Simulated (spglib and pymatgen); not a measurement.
Film: Li3Hg, I4/mmm (No. 139), a = b = 4.6161 Å, c = 6.4015 Å, α = β = γ = 90.00°.

Substrate: TiO2, P4₂/mnm (No. 136), a = b = 4.5998 Å, c = 2.9592 Å, α = β = γ = 90.00°; face (001).

Problem. How well do low-index faces of Li3Hg match TiO2 (001)? Give a small common cell within about 3 % in length and 1 % in angle.

Solution. One answer among several that fit: lattice matching after Zur and McGill, cells up to 250 Å², about 3 % in length and 1 % in angle, strain as put on the film; geometry alone, chemistry at the interface ignored.

```json
[
 {"film face": "(001)", "film meshes": "1", "substrate meshes": "1", "area (Å²)": "21.2", "side 1 (Å)": "4.60", "side 2 (Å)": "4.60", "angle (°)": "90.0", "strain 1 (%)": "-0.4", "strain 2 (%)": "-0.4"},
 {"film face": "(100)", "film meshes": "5", "substrate meshes": "7", "area (Å²)": "148.1", "side 1 (Å)": "4.60", "side 2 (Å)": "32.20", "angle (°)": "90.0", "strain 1 (%)": "-0.4", "strain 2 (%)": "+0.6"},
 {"film face": "(110)", "film meshes": "2", "substrate meshes": "2", "area (Å²)": "42.3", "side 1 (Å)": "6.51", "side 2 (Å)": "6.51", "angle (°)": "90.0", "strain 1 (%)": "+1.6", "strain 2 (%)": "-0.4"},
 {"film face": "(101)", "film meshes": "6", "substrate meshes": "5", "area (Å²)": "105.8", "side 1 (Å)": "4.60", "side 2 (Å)": "23.00", "angle (°)": "90.0", "strain 1 (%)": "-0.4", "strain 2 (%)": "-2.9"}
]
```

TiO2: Structure: Materials Project mp-2657, relaxed with DFT.

Structure: Materials Project mp-1646, relaxed with DFT. By spglib and pymatgen, symprec 0.01 Å.
